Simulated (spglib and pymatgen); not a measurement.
```cif
data_Cs8Ir4Na8O16
_chemical_formula_sum 'Cs8 Na8 Ir4 O16'
_space_group_name_H-M_alt 'C2/m'
_space_group_IT_number 12
_space_group_name_Hall '-C 2y'
_cell_length_a 12.08875
_cell_length_b 6.03134
_cell_length_c 9.76527
_cell_angle_alpha 90.000
_cell_angle_beta 103.979
_cell_angle_gamma 90.000
loop_
_atom_site_label
_atom_site_type_symbol
_atom_site_symmetry_multiplicity
_atom_site_Wyckoff_symbol
_atom_site_fract_x
_atom_site_fract_y
_atom_site_fract_z
_atom_site_occupancy
Cs1 Cs 4 i 0.33310 0.00000 0.13620 1
Cs2 Cs 4 i 0.17020 0.50000 0.24150 1
Na1 Na 4 i 0.02610 0.00000 0.65960 1
Na2 Na 4 i 0.21660 0.00000 0.42580 1
Ir1 Ir 2 a 0.00000 0.00000 0.00000 1
Ir2 Ir 2 d 0.00000 0.50000 0.50000 1
O1 O 8 j 0.11670 0.27260 0.53050 1
O2 O 4 i 0.37510 0.50000 0.09270 1
O3 O 4 i 0.10480 0.00000 0.18590 1
```

**Question.** Treat the ions as point charges Cs +1, Na +1, Ir +4, O -2: what are the Madelung potentials and the lattice sum per formula unit?

**Answer.** Ewald energy -183.61 eV per Cs2Na2IrO4 (-17716 kJ/mol). Potentials: Cs (4i at 0.333, 0.000, 0.136) -7.31 V, Cs (4i at 0.170, 0.500, 0.242) -7.78 V, Na (4i at 0.026, 0.000, 0.660) -13.79 V, Na (4i at 0.217, 0.000, 0.426) -15.95 V, Ir (2a) -38.86 V, Ir (2d) -40.55 V, O (8j) 19.53 V, O (4i at 0.375, 0.500, 0.093) 21.51 V, O (4i at 0.105, 0.000, 0.186) 21.22 V (zero of potential: the cell average). This is the point-charge term alone, without repulsion, polarisation or covalency.

Structure: Materials Project mp-616507, relaxed with DFT. Worked out with spglib and pymatgen to 0.01 Å.
